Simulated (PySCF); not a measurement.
C₄H₄OSi. Atoms are numbered in the order given.

```xyz
10

Si    -0.4305    -0.4759     0.0000
O      0.4272    -1.9016     0.0000
C     -0.0412     0.5420     1.4786
C      0.2219     1.2065     2.4679
C     -0.0412     0.5420    -1.4786
C      0.2219     1.2065    -2.4679
H     -1.8522    -0.8693     0.0000
H      1.3919    -1.8254     0.0000
H      0.4508     1.7935     3.3388
H      0.4508     1.7935    -3.3388
```

Coordinates come from a TPSSh-D3(BJ)/def2-SVP optimisation. The structure was generated by enumeration, and PubChem lists no compound with its InChIKey, so it may never have been made. One conformer was computed; it need not be the lowest.

Level of theory: PBE/def2-TZVP (PySCF).

ESP charges are fitted to the potential on shells at 1.4 to 2.0 van der Waals radii. Atomic charges (e):

```tsv
atom	IAO	ESP fit	Löwdin
Si1	1.14	0.73	0.16
O2	-0.76	-0.65	-0.08
C3	-0.35	-0.21	-0.18
C4	-0.17	-0.30	-0.08
C5	-0.35	-0.21	-0.18
C6	-0.17	-0.30	-0.08
H7	-0.12	-0.08	0.00
H8	0.37	0.42	0.18
H9	0.21	0.29	0.13
H10	0.21	0.29	0.13
```

Q: Give the Mayer and Wiberg (Löwdin basis) orders of the bonds. (Estimate from the structure and the level; the computed values follow.)

A: 
```csv
bond,Mayer,Wiberg
Si1–O2,1.26,1.67
Si1–C3,1.01,1.12
C3–C4,2.67,2.99
Si1–C5,1.01,1.12
C5–C6,2.67,2.99
Si1–H7,0.90,0.87
O2–H8,0.88,1.01
C4–H9,0.98,0.92
C6–H10,0.98,0.92
```
